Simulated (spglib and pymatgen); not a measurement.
Zr₆MnTe₂ in P-62m

Space group P-62m (No. 189); a = b = 7.7500 Å, c = 3.7434 Å, α = β = 90.00°, γ = 120.00°

```tsv
atom	site	symmetry	x	y	z
Zr	3f	m2m	0.0000	0.2413	0.0000
Zr	3g	m2m	0.4080	0.4080	0.5000
Mn	1b	-62m	0.0000	0.0000	0.5000
Te	2c	-6..	0.3333	0.6667	0.0000
```

All Zr atoms are moved by 0.15 Å along [100], the rest is kept.

Task: Give the symmetry of the changed crystal and its independent sites.

Result: Orthorhombic, point group mm2 (order 4, from 12), Pearson symbol oS18. Geometry alone; nothing is said of energy. Sites in one of the equivalent settings:

Space group Amm2 (No. 38); a = 3.743 Å, b = 13.423 Å, c = 7.750 Å, α = β = γ = 90.00°

| atom | site | symmetry | x | y | z |
|---|---|---|---|---|---|
| Zr | 2a | mm2 | 0.0000 | 0.0000 | 0.2607 |
| Zr | 4d | m.. | 0.0000 | 0.3793 | 0.3987 |
| Zr | 2b | mm2 | 0.5000 | 0.5000 | 0.1114 |
| Zr | 4e | m.. | 0.5000 | 0.2040 | 0.2233 |
| Mn | 2b | mm2 | 0.5000 | 0.5000 | 0.5000 |
| Te | 4d | m.. | 0.0000 | 0.3333 | 0.0000 |

Coordinates from mp-1206012 of the Materials Project (computed, not measured). Analysis: spglib and pymatgen, 0.01 Å.
